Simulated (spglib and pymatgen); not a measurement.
# DyTlTe$_{2}$: a form to analyse

Input:

```
DyTlTe2
1.0
    2.22093     1.28225     8.14889
   -2.22093     1.28225     8.14889
    0.00000    -2.56450     8.14889
Dy Tl Te
1 1 2
Direct
  0.00000   0.00000   0.00000
  0.50000   0.50000   0.50000
  0.73758   0.73758   0.73758
  0.26242   0.26242   0.26242
```

Find the space group, the conventional cell and the occupied Wyckoff positions.

Trigonal, point group -3m, Pearson symbol hR4; the primitive cell holds 4 atoms. Sites, in one of the equivalent choices of origin:

Space group R-3m, hexagonal axes (No. 166); a = b = 4.442 Å, c = 24.447 Å, α = β = 90.00°, γ = 120.00°

```tsv
atom	site	symmetry	x	y	z
Dy	3a	-3m	0.0000	0.0000	0.0000
Tl	3b	-3m	0.0000	0.0000	0.5000
Te	6c	3m	0.0000	0.0000	0.2624
```

Coordinates from mp-1007908 of the Materials Project (computed, not measured). Worked out with spglib and pymatgen to 0.01 Å.
